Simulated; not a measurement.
An input for the program (SrTiO3 (I4/mcm)):

```yaml
crystal:
  lattice:
    - [-2.7555, 2.7555, 3.898]
    - [2.7555, -2.7555, 3.898]
    - [2.7555, 2.7555, -3.898]
  atoms:
    - { symbol: Sr, position: [0.75, 0.25, 0.5] }
    - { symbol: Sr, position: [0.25, 0.75, 0.5] }
    - { symbol: Ti, position: [0.0, 0.0, 0.0] }
    - { symbol: Ti, position: [0.5, 0.5, 0.0] }
    - { symbol: O, position: [0.25, 0.25, 0.0] }
    - { symbol: O, position: [0.75, 0.75, 0.0] }
    - { symbol: O, position: [0.7451, 0.2451, 0.9902] }
    - { symbol: O, position: [0.2451, 0.2549, 0.5] }
    - { symbol: O, position: [0.2549, 0.7549, 0.0098] }
    - { symbol: O, position: [0.7549, 0.7451, 0.5] }
kpoints:
  mp_grid: { grid: [10, 10, 10] }
hamiltonian:
  xc: pbe
  pseudopotentials: { kind: paw, paw: { folder: soft_1 } }
scf:
  occupations: { method: fixed }
gw:
  n_empty_bands: 81
  ecut_chi: 110
  qp_bands: [v1, c1]
  qp_kpoints: []
  bse:
    transition_bands: [v4, c3]
    qp_source: scissors
    spin: singlet
    broadening: 0.05
    e_max: 6
    de: 0.05
    n_excitons: 8
    scissors: 1.553
```

```sh
dft run input.yaml --threads 3 --pin off --max-ram 92160MiB --backend cuda --events-out ev --progress --plain --runs-dir out --devices 1 --max-vram 13GiB
```

Q: Estimate wall time and host memory on 1 × NVIDIA H100 80GB HBM3 (shared by 6 runs) with 3 threads of AMD EPYC 7R13 (Zen 3), shared host.

It took 9.8 min; on shared hardware allow 4.9 min to 20 min. Peak host memory was 5.7 GiB. The sizes that set the cost: 2277 plane waves a state, 102 irreducible k points, 121 bands summed, 331 plane waves in the screening, 12110 rows in the electron-hole matrix and 10 SCF cycles.

The kernel grows as the square of the matrix size, and full diagonalisation as its cube.

[Paths, hosts, dates, memory and timing lines, banners, echoed tables and standing remarks are left out of the program output.]

[Logs are printed without paths, hosts, clocks, repeated set-up lines and the standing remarks that a program may print on its own settings, such as how far it seeks lower states.]

[Runs of the session that timed out or met a known fault of the program may be left out.]

[Cells called generated may have been cut or substituted from an entry of the Crystallography Open Database or the Materials Project.]

[Hosts, paths, dates, database ids (printed as entryN), source tags and the programs' standing remarks are cut or masked in the printed files.]
